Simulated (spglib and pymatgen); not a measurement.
**CsHF₂ in I4/mcm**

```cif
data_H4Cs4F8
_chemical_formula_sum 'Cs4 H4 F8'
_space_group_name_H-M_alt 'I4/mcm'
_space_group_IT_number 140
_space_group_name_Hall '-I 4 2c'
_cell_length_a 6.11260
_cell_length_b 6.11260
_cell_length_c 7.77765
_cell_angle_alpha 90.000
_cell_angle_beta 90.000
_cell_angle_gamma 90.000
loop_
_atom_site_label
_atom_site_type_symbol
_atom_site_symmetry_multiplicity
_atom_site_Wyckoff_symbol
_atom_site_fract_x
_atom_site_fract_y
_atom_site_fract_z
_atom_site_occupancy
Cs1 Cs 4 a 0.00000 0.00000 0.25000 1
H1 H 4 d 0.00000 0.50000 0.00000 1
F1 F 8 h 0.36801 0.13199 0.00000 1
```

**Question.** Describe the stacking of atomic layers parallel to (100) and the surface mesh of an ideal cut.

**Answer.** Surface mesh 6.113 Å × 7.778 Å, angle 90.0°, area 47.54 Å². The stacking repeats (up to a lateral shift) every 3.056 Å. Layers (atoms within 0.1 Å grouped), per mesh:

```json
[
 {"layer": "1", "height (Å)": "0.00", "atoms": "F2", "gap to next (Å)": "0.81"},
 {"layer": "2", "height (Å)": "0.81", "atoms": "Cs2 H2", "gap to next (Å)": "0.81"},
 {"layer": "3", "height (Å)": "1.61", "atoms": "F2", "gap to next (Å)": "1.44"}
]
```

Structure: Materials Project mp-24668, relaxed with DFT. Analysis: spglib and pymatgen, 0.01 Å.
